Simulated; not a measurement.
System: AlSe (GaSe type monolayer).

The cell holds 4 atoms: 2 Al and 2 Se. Its edges and angles: a = 3.736 Å, b = 3.736 Å, c = 33.000 Å, α = 90.0°, β = 90.0°, γ = 120.0°. Vacuum lies along c.

```xyz
4
Lattice="3.7359 0.0000 0.0000 -1.8679 3.2354 0.0000 0.0000 0.0000 33.0000" Properties=species:S:1:pos:R:3
Al    0.0000    2.1569   17.7822
Al    0.0000    2.1569   15.2178
Se    1.8679    1.0785   18.9550
Se    1.8679    1.0785   14.0450
```

The structure was relaxed with PBE-D3(BJ). In the band run's own cell and settings the largest force is 0.09 eV/Å. The runs that relaxed it are not among those shown. PAW set soft_2, made with PBE.

Gaps computed with an electronic-structure code without a self-energy: PBE 2.04 eV and HSE06 2.75 eV.

Question: What gap should G0W0 on PBE give (6×6×1 mesh, 588 empty bands, screening to 75 eV, default PAW files)?

About 3.37 eV: on its mesh the run moves the gap from 2.06 eV by +1.32 eV. A band edge moves to another state on the way. Among the scalar-relativistic levels given, HSE06 is nearest (−0.62 eV). Bands and cutoff are finite, so the gap is not at the basis limit. The miss can reach some tenths of an eV and take either sign; the mesh is an error of its own. The mesh in the plane is coarse for a sheet; gap and any exciton binding can still move on denser ones. The many-body steps are scalar-relativistic: spin-orbit coupling is not in them.

Measured cost of this study's runs, whether or not they are used above (AlSe, 4 atoms, k-mesh 6×6×1, cutoff 420 eV), all on 4 threads of Arm Neoverse V1, shared host:

| run | level | empty bands | screening cutoff | frequencies | wall time |
| --- | --- | --- | --- | --- | --- |
| SCF and bands | PBE | – | – | – | 5.3 s |
| G0W0 | PBE | 588 | 75 eV | contour deformation | 10 min |
| SCF and bands | HSE06 | – | – | – | 1.7 min |

[Paths, hosts, dates, memory and timing lines, banners, echoed tables and standing remarks are left out of the program output.]

[Logs are printed without paths, hosts, clocks, repeated set-up lines and the standing remarks that a program may print on its own settings, such as how far it seeks lower states.]

[Runs of the session that timed out or met a known fault of the program may be left out.]

[Cells called generated may have been cut or substituted from an entry of the Crystallography Open Database or the Materials Project.]

[Hosts, paths, dates, database ids (printed as entryN), source tags and the programs' standing remarks are cut or masked in the printed files.]
